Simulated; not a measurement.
Bond stretch in AsH, triplet.

- UHF/def2-TZVP
- UMP2 = MP2 on UHF/def2-TZVP, cores with 3d frozen
- UCCSD = unnamed code with CCSD on UHF/def2-TZVP, cores with 3d frozen
- UCCSD(T) = CCSD(T) on UHF/def2-TZVP, cores with 3d frozen
- CASSCF(6,5)/def2-TZVP
- MRCISD+Q = FIC MRCISD+Q on CASSCF(6,5)/def2-TZVP, cores with 3d frozen
- NEVPT2 = SC NEVPT2 on CASSCF(6,5)/def2-TZVP, cores with 3d frozen run with an electronic-structure code
- NEVPT4(SD) = FIC NEVPT4(SD) on CASSCF(6,5)/def2-TZVP, cores with 3d frozen run with an electronic-structure code
- UCCSDT = CCSDT on UHF/def2-TZVP, cores with 3d frozen
- UCCSDT(Q) = CCSDT(Q) on UHF/def2-TZVP, cores with 3d frozen
- UKS-PBE = unrestricted PBE/def2-TZVP
- UKS-CAM-B3LYP = unrestricted CAM-B3LYP/def2-TZVP
- FCI = unnamed code with full CI/def2-TZVP, cores with 3d frozen

All curves are set to zero at 1.53 Å and compared with full CI in the same basis at 1.53, 1.59, 1.62, 1.66, 1.74, 1.92, 2.08, 2.31, 2.53, 2.74, 3.07, 3.38, 3.79, 4.12, 4.59, 5.33, 6.16 Å.

### Question
Which method stays most parallel to full CI over these points, and which least?

### Answer
MRCISD+Q has the smallest spread and UHF the largest. In order (kJ/mol): MRCISD+Q 1.30, UCCSDT(Q) 1.59, UCCSDT 2.32, NEVPT4(SD) 3.48, UCCSD(T) 8.52, UCCSD 13.86, NEVPT2 14.93, UKS-PBE 27.11, UKS-CAM-B3LYP 31.38, CASSCF(6,5) 37.95, UMP2 48.62, UHF 93.49.

Errors against full CI at some of the points (kJ/mol):

```tsv
method	1.92 Å	2.31 Å	3.07 Å	3.79 Å	6.16 Å
MRCISD+Q	0.4	0.3	-0.7	-0.9	-0.9
UCCSDT(Q)	0.0	0.1	-0.5	-1.0	-1.5
UCCSDT	0.1	0.6	0.0	-0.9	-1.5
NEVPT4(SD)	-0.6	-1.4	-3.2	-3.4	-3.5
UCCSD(T)	0.8	4.7	2.9	-1.1	-1.9
UCCSD	3.1	9.6	1.9	-2.8	-3.7
NEVPT2	-4.5	-8.8	-13.9	-14.6	-14.9
UKS-PBE	-4.3	2.3	18.9	21.9	22.8
UKS-CAM-B3LYP	8.6	24.1	26.3	29.4	31.4
CASSCF(6,5)	-9.7	-20.8	-34.9	-37.5	-38.0
UMP2	13.0	25.9	-13.6	-20.4	-21.3
UHF	15.6	-8.9	-67.5	-76.5	-77.8
```

The unrestricted determinant behind UHF, UMP2, UCCSD, UCCSD(T), UCCSDT, UCCSDT(Q) is spin-contaminated at 2.08 to 6.16 Å (<S²> up to 3.0, against 2.00 for a pure triplet). The unrestricted determinant behind UKS-PBE is spin-contaminated at 2.53 to 6.16 Å (<S²> up to 3.0, against 2.00 for a pure triplet). The unrestricted determinant behind UKS-CAM-B3LYP is spin-contaminated at 2.31 to 6.16 Å (<S²> up to 3.0, against 2.00 for a pure triplet).
